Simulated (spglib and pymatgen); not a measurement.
```cif
data_Li3O6Ti3
_chemical_formula_sum 'Li3 Ti3 O6'
_space_group_name_H-M_alt 'R-3m :H'
_space_group_IT_number 166
_space_group_name_Hall '-R 3 2"'
_cell_length_a 2.91643
_cell_length_b 2.91643
_cell_length_c 15.03537
_cell_angle_alpha 90.000
_cell_angle_beta 90.000
_cell_angle_gamma 120.000
loop_
_atom_site_label
_atom_site_type_symbol
_atom_site_symmetry_multiplicity
_atom_site_Wyckoff_symbol
_atom_site_fract_x
_atom_site_fract_y
_atom_site_fract_z
_atom_site_occupancy
Li1 Li 3 b 0.00000 0.00000 0.50000 1
Ti1 Ti 3 a 0.00000 0.00000 0.00000 1
O1 O 6 c 0.00000 0.00000 0.25401 1
```

Problem. Do the factor-group analysis of the Γ-point phonons.

Solution. Point group -3m, 4 atoms in the primitive cell, 12 modes. Γ = A1g + Eg + 3A2u + 3Eu. Acoustic: A2u + Eu. IR active: 2A2u + 2Eu. Raman active: A1g + Eg. Silent: none. (Labels as in phonopy's character tables, standard setting.)

Problem. Which tensor components does the point group allow?

Solution. 
| Property | Value |
|---|---|
| Point group | -3m |
| Centre of inversion | yes |
| Chiral (Sohncke) group | no |
| Spontaneous polarisation | forbidden |
| Dielectric tensor | 2 independent; non-zero ε11, ε22, ε33 |
| Piezoelectric tensor | all zero |
| Elastic tensor | 6 independent; non-zero C11, C12, C13, C14, C22, C23, C24, C33, C44, C55, C56, C66 |

(Cartesian frame: a along x, b in the xy plane; Voigt indices.)

The structure is the DFT-relaxed one (GGA, GGA+U or r2SCAN) of Materials Project entry mp-25417. (spglib and pymatgen; tolerance 0.01 Å.)
